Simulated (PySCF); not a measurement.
Gas-phase reaction: GeO2 + 5 Cl → GeCl3 + 2 ClO

Computed with PySCF (xtb for GFN2) and rigid-rotor harmonic-oscillator thermochemistry at 1 bar. † marks an energy on the PBE0/def2-TZVP geometry and frequencies; other levels use their own. 6-31G* has spherical d functions here. Open shells (unrestricted): Cl (multiplicity 2), GeCl3 (multiplicity 2), ClO (multiplicity 2); the rest are closed-shell singlets. GFN2 has no spin-polarisation term. Spin-orbit splitting is ignored; it lowers the true energy and changes the entropy of Cl, ClO. B3LYP is the form with VWN-RPA correlation. Ge: all electrons, no relativistic terms. GeO2, GeCl3: computed as isolated molecules; such fragments, hydroxides, amides, oligomers or adducts are transient or little studied in the gas.

```csv
level,"ΔH°(298 K), kJ"
B3LYP/6-31G*,?
BLYP/def2-TZVP†,-564
GFN2-xTB,-502
M06-2X/def2-TZVP†,-622
PBE0/def2-QZVP†,-640
PBE0/def2-SVP†,?
PBE0/def2-TZVP,-641
r2SCAN/def2-TZVP†,?
LDA/def2-TZVP†,?
ωB97M-V/def2-TZVP†,-628
ωB97X-V/def2-TZVP†,-618
```

Task: Complete the blanks.

Result: 
- B3LYP/6-31G*, ΔH°(298 K), kJ: -546
- PBE0/def2-SVP†, ΔH°(298 K), kJ: -596
- r2SCAN/def2-TZVP†, ΔH°(298 K), kJ: -644
- LDA/def2-TZVP†, ΔH°(298 K), kJ: -825
